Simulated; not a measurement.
**Quick settings and what they miss: Zn3Sn (P1, 8 atoms in the cell)**

Self-consistent single point.

```xyz
8
Lattice="4.5244 0.0000 0.0000 -0.1766 5.8314 0.0000 -1.6404 -2.8404 5.9070" Properties=species:S:1:pos:R:3 pbc="T T T"
Zn     0.8065     1.4012     0.9213
Zn     1.9963     1.4612     4.8593
Zn     0.6572     4.4832     1.0220
Zn     2.0456    -1.4394     4.8871
Zn    -0.3543     2.9624     4.2823
Zn     3.1176     0.0362     1.6576
Sn     2.8549     2.9455     1.8616
Sn    -0.2943     0.1135     4.1370
```

Method: PBEsol, PAW files made with PBE (plane waves).

Base settings: basis.ecutwfc = 420 eV; kpoints.mp_grid.grid = 5 4 4; hamiltonian.xc = pbesol; hamiltonian.pseudopotentials = {kind: paw} (the program's default PAW files); scf.occupations.method = cold; scf.occupations.width = 0.1 eV.

Tight run (finer mesh or higher cutoff; not a proven limit): basis.ecutwfc: 420 eV → 590 eV; kpoints.mp_grid.grid: 5 4 4 → 7 6 6; scf.convergence.dr2_threshold: default (1e-07 eV) → 1e-09 eV. It gave Fermi level (on the code's own zero) 9.83 eV; pressure -2.96 GPa; largest force (vector length) 0.679 eV/Å.

Quick runs, as changes from the base:
- A: the base itself
- B: basis.ecutwfc: 420 eV → 295 eV; kpoints.mp_grid.grid: 5 4 4 → 4 4 4; kpoints.mp_grid.shift: default → 0.5 0.5 0.5
- C: basis.ecutwfc: 420 eV → 250 eV; kpoints.mp_grid.grid: 5 4 4 → 6 6 6; scf.occupations.method: cold → methfessel_paxton; scf.occupations.width: 0.1 eV → 0.2 eV
- D: basis.ecutwfc: 420 eV → 210 eV; kpoints.mp_grid.grid: 5 4 4 → 2 2 2; scf.occupations.method: cold → fermi_dirac; scf.occupations.width: 0.1 eV → 0.272 eV
- E: basis.ecutwfc: 420 eV → 250 eV; kpoints.mp_grid.grid: 5 4 4 → 3 3 3; scf.occupations.method: cold → gaussian; scf.occupations.width: 0.1 eV → 0.5 eV; kpoints.mp_grid.shift: default → 0.5 0.5 0.5; scf.convergence.dr2_threshold: default (1e-07 eV) → 0.0001 eV

Energies are extrapolated to zero smearing width, which holds to low order in the width alone.

The count of work is k-points × plane waves × bands × iterations; it is no time. 

Pressures in the table are the program's without its Pulay estimate, at a fixed set of plane waves; the tight run's value above holds the estimate.

The starting cell comes from a database of computed structures (which also holds hypothetical and non-ambient phases and stackings), without a prior relaxation at this level. Its atoms were displaced at random from the sites of space group no. 2. In the base run, with a pressure of about -3 GPa the cell is away from its equilibrium volume at this level.

```csv
run,energy less tight (meV/atom),pressure less tight (GPa),largest miss in a force vector (eV/Å),count of work / tight
A,-3.0,-0.24,0.064,0.14
B,112.8,-8.18,0.094,0.063
C,858.1,-48.30,0.173,0.17
D,4344.0,-182.28,0.677,0.010
E,841.6,-48.80,0.124,0.018
```

Among the runs at the tight run's level, the energy misses run from 3.0 to 4344.0 meV/atom.

Left out of this page: 1 run of the series outside the window shown, repeating another row's setting, or not comparable.

Keys are those of the program.
